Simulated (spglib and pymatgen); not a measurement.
# Yb$_{2}$B$_{6}$Ru in Pbam

```cif
data_B24Ru4Yb8
_chemical_formula_sum 'Yb8 B24 Ru4'
_space_group_name_H-M_alt 'Pbam'
_space_group_IT_number 55
_space_group_name_Hall '-P 2 2ab'
_cell_length_a 9.03967
_cell_length_b 11.33363
_cell_length_c 3.70001
_cell_angle_alpha 90.000
_cell_angle_beta 90.000
_cell_angle_gamma 90.000
loop_
_atom_site_label
_atom_site_type_symbol
_atom_site_symmetry_multiplicity
_atom_site_Wyckoff_symbol
_atom_site_fract_x
_atom_site_fract_y
_atom_site_fract_z
_atom_site_occupancy
Yb1 Yb 4 g 0.32780 0.41340 0.00000 1
Yb2 Yb 4 g 0.44460 0.13210 0.00000 1
B1 B 4 h 0.05490 0.06690 0.50000 1
B2 B 4 h 0.25170 0.08110 0.50000 1
B3 B 4 h 0.29570 0.23620 0.50000 1
B4 B 4 h 0.13430 0.31500 0.50000 1
B5 B 4 h 0.48410 0.28860 0.50000 1
B6 B 4 h 0.09620 0.47410 0.50000 1
Ru1 Ru 4 g 0.14300 0.18010 0.00000 1
```

**Question.** Decompose the zone-centre vibrations into irreducible representations and say which are IR or Raman active.

**Answer.** Point group mmm, 36 atoms in the primitive cell, 108 modes. Γ = 18Ag + 18B1g + 9B2g + 9B3g + 9Au + 9B1u + 18B2u + 18B3u. Acoustic: B1u + B2u + B3u. IR active: 8B1u + 17B2u + 17B3u. Raman active: 18Ag + 18B1g + 9B2g + 9B3g. Silent: 9Au. (Labels as in phonopy's character tables, standard setting.)

The structure is the DFT-relaxed one (GGA, GGA+U or r2SCAN) of Materials Project entry mp-1200067. (spglib and pymatgen; tolerance 0.01 Å.)
